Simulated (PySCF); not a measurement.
Gas-phase reaction: TiCl4.H2O ⇌ TiOCl2 + 2 Cl + 2 H

Energies from PySCF (xtb for GFN2), thermal terms from the rigid-rotor harmonic-oscillator model, ideal gas at 1 bar. S°(298 K) at PBE0/def2-TZVP differs from the NASA 1993 table for TiOCl2 (+10 J/mol/K); whether the harmonic model or the table's entry is off was not settled. † marks an energy on the PBE0/def2-TZVP geometry and frequencies; other levels use their own. CCSD(T) freezes the core. Open shells (unrestricted): Cl (multiplicity 2, electronic degeneracy 6), H (multiplicity 2); the rest are closed-shell singlets. GFN2 has no spin-polarisation term. Spin-orbit splitting is ignored; it lowers the true energy and changes the entropy of Cl. B3LYP is the form with VWN-RPA correlation. Adducts (TiCl4.H2O) have no counterpoise correction, and HF, PBE, BLYP, B3LYP and PBE0 lack dispersion. TiCl4.H2O: computed as isolated molecules; such fragments, hydroxides, amides, oligomers or adducts are transient or little studied in the gas. CCSD(T) isn't extrapolated to the basis-set limit. The harmonic model lacks anharmonicity and excited electronic states, which grow with temperature; levels with a mode under 35 cm⁻¹ are left out. Soft modes under 120 cm⁻¹ make the harmonic entropy rough for TiCl4.H2O, TiOCl2. Warning, large T1 diagnostic: TiCl4.H2O, TiOCl2 (CCSD(T)/def2-SVP†). Warning, point group unlike the PBE0 one: TiOCl2 (GFN2-xTB).

```json
[
 {"level": "B3LYP/def2-TZVP†", "ΔE electronic, kJ": "1133", "ΔH°(298 K), kJ": "1079", "ΔS°(298 K), J/K": "471", "ΔG°(1400 K), kJ": "412"},
 {"level": "BLYP/def2-TZVP†", "ΔE electronic, kJ": "1112", "ΔH°(298 K), kJ": "1059", "ΔS°(298 K), J/K": "471", "ΔG°(1400 K), kJ": "392"},
 {"level": "CCSD(T)/def2-SVP†", "ΔE electronic, kJ": "1081", "ΔH°(298 K), kJ": "1027", "ΔS°(298 K), J/K": "471", "ΔG°(1400 K), kJ": "360"},
 {"level": "GFN2-xTB", "ΔE electronic, kJ": "1416", "ΔH°(298 K), kJ": "1369", "ΔS°(298 K), J/K": "449", "ΔG°(1400 K), kJ": "735"},
 {"level": "M06-2X/def2-TZVP†", "ΔE electronic, kJ": "1194", "ΔH°(298 K), kJ": "1140", "ΔS°(298 K), J/K": "471", "ΔG°(1400 K), kJ": "473"},
 {"level": "PBE0/def2-TZVP", "ΔE electronic, kJ": "1153", "ΔH°(298 K), kJ": "1100", "ΔS°(298 K), J/K": "471", "ΔG°(1400 K), kJ": "433"},
 {"level": "r2SCAN/def2-TZVP†", "ΔE electronic, kJ": "1187", "ΔH°(298 K), kJ": "1134", "ΔS°(298 K), J/K": "471", "ΔG°(1400 K), kJ": "467"},
 {"level": "LDA/def2-TZVP†", "ΔE electronic, kJ": "1353", "ΔH°(298 K), kJ": "1299", "ΔS°(298 K), J/K": "471", "ΔG°(1400 K), kJ": "632"},
 {"level": "ωB97X-V/def2-TZVP†", "ΔE electronic, kJ": "1153", "ΔH°(298 K), kJ": "1099", "ΔS°(298 K), J/K": "471", "ΔG°(1400 K), kJ": "432"}
]
```
ΔH° is lowest at CCSD(T)/def2-SVP† and highest at GFN2-xTB. No reference value is set beside these.
